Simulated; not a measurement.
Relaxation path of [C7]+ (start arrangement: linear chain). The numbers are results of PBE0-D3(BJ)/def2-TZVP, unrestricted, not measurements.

```xyz
7

C      0.0000     0.0000    -4.5386
C      0.0000     0.0000    -3.0257
C      0.0000     0.0000    -1.5129
C      0.0000     0.0000     0.0000
C      0.0000     0.0000     1.5129
C      0.0000     0.0000     3.0257
C      0.0000     0.0000     4.5386
```
Charge +1, spin multiplicity 2.

Energy above the end point at the optimiser's evaluations (trial steps that it rejected included):

(evaluation, kcal/mol): (1, 168.71); (2, 96.02); (3, 40.29); (4, 4.42); (5, 1.32); (6, 1.24); (7, 0.70); (8, 0.55); (9, 0.31); (10, 0.24); (11, 0.10); (12, 0.01); (13, 0.00); (14, 0.00); (15, 0.00)

Distances along the way (Å):

```tsv
evaluation	C3–C4	C4–C5	C5–C6
1	1.51	1.51	1.51
3	1.40	1.40	1.36
6	1.28	1.28	1.27
9	1.28	1.28	1.28
12	1.28	1.28	1.28
15	1.27	1.27	1.28
```

Outcome: the network of the start is kept, and the end is a bent chain C–C–C–C–C–C–C; minimum (C2h). The run left the line of its start without a push: numerical noise or an electronic solution of lower symmetry bent it. <S²> is 1.01 against 0.75 for a pure state. The multiplicity was held at 2; other spin states were not compared, and one may lie lower. Another start of this set ends 32.3 kcal/mol lower at this level (planar, 7 bonds (7 C with 2 neighbours); Cs).
